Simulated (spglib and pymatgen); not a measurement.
A powder of YTe$_{2}$ is tetragonal.

Simulated powder pattern, Cu Kα, λ = 1.54184 Å (kinematic, ideal powder, no thermal factors, no anomalous dispersion; the 18 strongest lines at most, above 1 %, up to 2θ = 90°):

```
2θ (°)  I/Imax (%)
------  ----------
28.35           24
28.38          9.8
30.07           32
30.13          100
34.92           64
36.36           34
40.57           52
50.17           14
50.23          9.5
51.32           29
55.52          9.8
55.60           19
58.72           17
67.38           13
67.41           19
70.17           16
70.99          9.3
80.72          8.5
```

Index the lines and give the lattice centring and cell parameters.

Centring P, a = b = 4.4473 Å, c = 8.9159 Å, α = β = γ = 90.00°. Lines: 28.35° (102), 28.38° (110), 30.07° (003), 30.13° (111), 34.92° (112), 36.36° (103), 40.57° (200), 50.17° (114), 50.23° (212), 51.32° (203), 55.52° (105), 55.60° (213), 58.72° (220), 67.38° (223), 67.41° (311), 70.17° (312), 70.99° (215), 80.72° (216). The structure behind the pattern has space group P4/nmm, origin choice 1 (No. 129); the lines alone need not fix it.

Structure: Materials Project mp-1077365, relaxed with DFT. Analysis: spglib and pymatgen, 0.01 Å.
